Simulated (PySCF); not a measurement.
Gas-phase reaction: GeHCl3 + H2 = GeH2Cl2 + HCl

Method: PySCF energies plus ideal-gas RRHO corrections (1 bar). † marks an energy on the PBE0/def2-TZVP geometry and frequencies; other levels use their own. MP2 and CCSD(T) freeze the core. 6-31G* has spherical d functions here. All species are closed-shell singlets. Ge: all electrons, no relativistic terms. MP2 isn't extrapolated to the basis-set limit. CCSD(T) isn't extrapolated to the basis-set limit.

```tsv
level	ΔH°(298 K), kJ
BLYP/def2-TZVP†	53
CCSD(T)/def2-TZVPP†	(withheld)
HF/6-31G*	(withheld)
MP2/def2-SVP†	55
PBE/def2-TZVP†	56
PBE0/def2-QZVP†	(withheld)
LDA/def2-TZVP†	54
ωB97M-V/def2-TZVP†	(withheld)
```

Q: Some entries are withheld; supply them.

A: 
- CCSD(T)/def2-TZVPP†, ΔH°(298 K), kJ: 53
- HF/6-31G*, ΔH°(298 K), kJ: 44
- PBE0/def2-QZVP†, ΔH°(298 K), kJ: 49
- ωB97M-V/def2-TZVP†, ΔH°(298 K), kJ: 59
